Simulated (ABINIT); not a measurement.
ABINIT run on SrF2 (Imm2, 3 atoms in the cell): self-consistent single point.

Level of theory: PBE, PAW (JTH v2.0 PBE PAW) (plane waves; ABINIT).

The change in words: 1 x 1 x 1 supercell, one F atom moved by 0.02 angstrom along z. Reference geometry:
```
CELL_PARAMETERS angstrom
      0.00000     2.88550     2.88550
      2.88550     0.00000     2.88550
      2.88550     2.88550     0.00000
ATOMIC_POSITIONS crystal
  Sr 0.00000 0.00000 0.00000
  F  0.25000 0.25000 0.25000
  F  0.75000 0.75000 0.75000
```

Reference input (self-consistent single point, DFT, PBE, plane waves, PAW (JTH v2.0 PBE PAW)): pseudos = [Sr.GGA_PBE-JTH.xml, F.GGA_PBE-JTH.xml]; ecut = 24 Ha; pawecutdg = 48 Ha; occopt = 3; tsmear = 0.00073499 Ha; ngkpt = 4 4 4; nshiftk = 1; shiftk = 0 0 0; potentials = JTH v2.0 PBE PAW; nband = 17; kptopt = 1; nstep = 50. This run's input differs from it in these lines:

```diff
@@ -14,3 +14,3 @@
          0.0000000000    0.0000000000    0.0000000000
-         0.2500000000    0.2500000000    0.2500000000
+         0.2534660000    0.2534660000    0.2465340000
          0.7500000000    0.7500000000    0.7500000000
```

The program printed (abridged):

```
--- !BeginCycle
solver: {iscf: 17, nstep: 50, nline: 4, wfoptalg: 10, }
tolerances: {tolvrs: 1.00E-10, }
...

     iter   Etot(hartree)      deltaE(h)  residm     nres2
 ETOT  1  -80.115019720976    -8.012E+01 5.950E-02 3.162E+01
 ETOT  2  -80.100944557880     1.408E-02 7.425E-03 1.857E+01
 ETOT  3  -80.088709796462     1.223E-02 1.707E-03 1.456E+00
 ETOT  4  -80.088995454265    -2.857E-04 1.213E-03 7.401E-02
 ETOT  5  -80.089242874566    -2.474E-04 1.719E-03 6.780E-03
   [... 6 lines left out ...]
 ETOT 12  -80.089412734931     2.484E-11 2.469E-04 1.942E-09
 ETOT 13  -80.089412734933    -1.904E-12 2.896E-05 5.766E-10
 ETOT 14  -80.089412734933     6.111E-13 7.932E-05 1.926E-10
 ETOT 15  -80.089412734933    -1.421E-14 1.049E-05 1.775E-11
 At SCF step   15       nres2   =  1.77E-11 < tolvrs=  1.00E-10 =>converged.

 Cartesian components of stress tensor (hartree/bohr^3)
  sigma(1 1)= -9.31011144E-05  sigma(3 2)=  0.00000000E+00
  sigma(2 2)= -9.31011144E-05  sigma(3 1)=  0.00000000E+00
  sigma(3 3)= -9.34382869E-05  sigma(2 1)=  7.33238591E-06

 ----iterations are completed or convergence reached----

 reduced coordinates (array xred) for    3 atoms
       0.000000000000      0.000000000000      0.000000000000
       0.253466000000      0.253466000000      0.246534000000
       0.750000000000      0.750000000000      0.750000000000
 cartesian forces (eV/Angstrom) at end:
    1      0.00000000000000    -0.00000000000000     0.04871310819858
    2     -0.00000000000000     0.00000000000000    -0.08660893651646
   [... lines left out ...]
 Fermi (or HOMO) energy (hartree) =   0.10270   Average Vxc (hartree)=  -0.34047
 Fermi (or HOMO) energy (eV) =   2.79467   Average Vxc (eV)=  -9.26464
   [... lines left out ...]
'-kT*entropy'       :  7.52639330014860E-16
total_energy        : -8.00894127441060E+01
total_energy_eV     : -2.17934375330184E+03
...

-Cartesian components of stress tensor (GPa)         [Pressure=  2.7424E+00 GPa]
- sigma(1 1)= -2.73912889E+00  sigma(3 2)=  0.00000000E+00
- sigma(2 2)= -2.73912889E+00  sigma(3 1)=  0.00000000E+00
- sigma(3 3)= -2.74904885E+00  sigma(2 1)=  2.15726205E-01

 Calculation completed.
```

The run converged in 15 iterations. 

The starting cell has typed, rounded lattice constants, without a prior relaxation at this level. Its lattice was rescaled by up to half a per cent. For this run, on top of that: 1 x 1 x 1 supercell, one F atom moved by 0.02 angstrom along z.

These are the values that this program gave, and no reference: the one-centre exchange-correlation terms come from a truncated expansion.
